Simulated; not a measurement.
Input file for the program: R-BHLYP/def2-TZVPP on C4H10O (SMILES CCOCC).

Input for the program:
```yaml
crystal:
  periodic: [false, false, false]
  atoms:
    - {symbol: C, position_ang: [2.32837283, 0.55080523, -0.36790296]}
    - {symbol: C, position_ang: [1.21725393, -0.32123143, 0.17546165]}
    - {symbol: O, position_ang: [-0.02621653, 0.26438317, -0.15969478]}
    - {symbol: C, position_ang: [-1.13816699, -0.47488639, 0.30779738]}
    - {symbol: C, position_ang: [-2.40661631, 0.23693915, -0.11007621]}
    - {symbol: H, position_ang: [2.24928372, 0.63987781, -1.45216736]}
    - {symbol: H, position_ang: [2.27502838, 1.55150448, 0.06287273]}
    - {symbol: H, position_ang: [3.30172938, 0.12039556, -0.12547582]}
    - {symbol: H, position_ang: [1.30115887, -0.41970232, 1.26762151]}
    - {symbol: H, position_ang: [1.27833484, -1.33468168, -0.24733215]}
    - {symbol: H, position_ang: [-1.08971648, -0.56950646, 1.40245140]}
    - {symbol: H, position_ang: [-1.11070610, -1.49292846, -0.10739647]}
    - {symbol: H, position_ang: [-3.28281328, -0.31225048, 0.23937482]}
    - {symbol: H, position_ang: [-2.45945094, 0.31857490, -1.19651882]}
    - {symbol: H, position_ang: [-2.43747530, 1.24270694, 0.31098507]}
basis:
  gaussian:
    orbitals: def2-TZVPP
hamiltonian:
  xc: {name: BHLYP}
scf: {lower_state_search: off}
```

Predict the final total energy.

-233.6114 hartree.

How many basis functions does it have, and what does it roughly cost on one machine?

295 functions; roughly 5 core-seconds.
